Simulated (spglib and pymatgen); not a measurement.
Space group P4/nmm, origin choice 1 (No. 129); a = b = 3.720 Å, c = 6.770 Å, α = β = γ = 90.00°

| atom | site | symmetry | x | y | z |
|---|---|---|---|---|---|
| Er | 2c | 4mm | 0.5000 | 0.0000 | 0.2269 |
| S | 2c | 4mm | 0.0000 | 0.5000 | 0.3554 |
| F | 2a | -4m2 | 0.0000 | 0.0000 | 0.0000 |

How many optical modes are there at Γ, of which symmetry, and which show in IR and Raman spectra?

Point group 4/mmm, 6 atoms in the primitive cell, 18 modes. Γ = 2A1g + B1g + 3Eg + 3A2u + 3Eu. Acoustic: A2u + Eu. IR active: 2A2u + 2Eu. Raman active: 2A1g + B1g + 3Eg. Silent: none. (Labels as in phonopy's character tables, standard setting.)

Structure: Materials Project mp-10932, relaxed with DFT. (spglib and pymatgen; tolerance 0.01 Å.)
